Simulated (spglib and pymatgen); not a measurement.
**Tm(Mo3S4)2 structure problem**

```
CELL_PARAMETERS angstrom
      4.57143     2.63932     3.76794
     -4.57143     2.63932     3.76794
      0.00000    -5.27864     3.76794
ATOMIC_POSITIONS crystal
  Tm 0.00000 0.00000 0.00000
  Mo 0.41981 0.22235 0.55935
  Mo 0.58019 0.77765 0.44065
  Mo 0.55935 0.41981 0.22235
  Mo 0.44065 0.58019 0.77765
  Mo 0.22235 0.55935 0.41981
  Mo 0.77765 0.44065 0.58019
  S  0.23600 0.23600 0.23600
  S  0.76400 0.76400 0.76400
  S  0.36626 0.75309 0.12815
  S  0.63374 0.24691 0.87185
  S  0.12815 0.36626 0.75309
  S  0.87185 0.63374 0.24691
  S  0.75309 0.12815 0.36626
  S  0.24691 0.87185 0.63374
```

### Question
Give the reciprocal lattice vectors (with 2π) and the volume of the Brillouin zone.

### Answer
rows in 1/Å:
```
 0.6872   0.3968   0.5558
-0.6872   0.3968   0.5558
 0.0000  -0.7935   0.5558
```

Zone volume 0.9094 Å⁻³.

### Question
Reduce the Γ-centred 4×4×4 Monkhorst–Pack mesh by symmetry and time reversal: how many points are left?

### Answer
14 of 64.

### Question
Give a standard band path and its points in this reciprocal basis.

### Answer
This is not unique; one that fits is the path of Hinuma et al. (seekpath, lattice type hR1): Γ–T, T–H_2, H_0–L, L–Γ, Γ–S_0, S_2–F, F–Γ.

```
point      k1       k2      k3
-----  ------  -------  ------
Γ      0.0000   0.0000  0.0000
T      0.5000   0.5000  0.5000
H_2    0.5062   0.4938  0.5000
H_0    0.5000  -0.4938  0.4938
L      0.5000   0.0000  0.0000
S_0    0.4969  -0.4969  0.0000
S_2    0.5031   0.0000  0.4969
F      0.5000   0.0000  0.5000
```

Coordinates from mp-1103493 of the Materials Project (computed, not measured). By spglib and pymatgen, symprec 0.01 Å.
